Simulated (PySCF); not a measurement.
Gas-phase reaction: 2 GaH2Cl + 3 GaOH + 3 Cl2 ⇌ Ga(OH)3 + 4 GaHCl2

Method: PySCF energies plus ideal-gas RRHO corrections (1 bar). † marks an energy on the PBE0/def2-TZVP geometry and frequencies; other levels use their own. MP2 and CCSD(T) freeze the core. 6-31G* has spherical d functions here. All species are closed-shell singlets. Ga: all electrons, no relativistic terms. GaH2Cl, GaOH, Ga(OH)3, GaHCl2: computed as isolated molecules; such fragments, hydroxides, amides, oligomers or adducts are transient or little studied in the gas. MP2 isn't extrapolated to the basis-set limit; its ΔH°(298 K) is -1421.3 kJ in def2-SVP and -1341.4 kJ in def2-TZVPP. CCSD(T) isn't extrapolated to the basis-set limit; its ΔH°(298 K) is -1323.7 kJ in def2-SVP and -1267.0 kJ in def2-TZVPP. The harmonic model lacks anharmonicity and excited electronic states, which grow with temperature; levels with a mode under 35 cm⁻¹ are left out.

```csv
level,"ΔE electronic, kJ","ΔH°(298 K), kJ","ΔS°(298 K), J/K","ΔG°(600 K), kJ"
CCSD(T)/def2-SVP†,-1346,-1324,-422,-1073
HF/6-31G*,-1346,-1324,-426,-1071
HF/def2-TZVP†,-1321,-1299,-422,-1048
MP2/def2-TZVPP†,-1363,-1341,-422,-1090
PBE/def2-TZVP†,-1140,-1118,-422,-867
r2SCAN/def2-TZVP†,-1288,-1266,-422,-1015
LDA/def2-TZVP†,-1239,-1217,-422,-966
```
ΔH° is lowest at MP2/def2-TZVPP† and highest at PBE/def2-TZVP†. No reference value is set beside these.
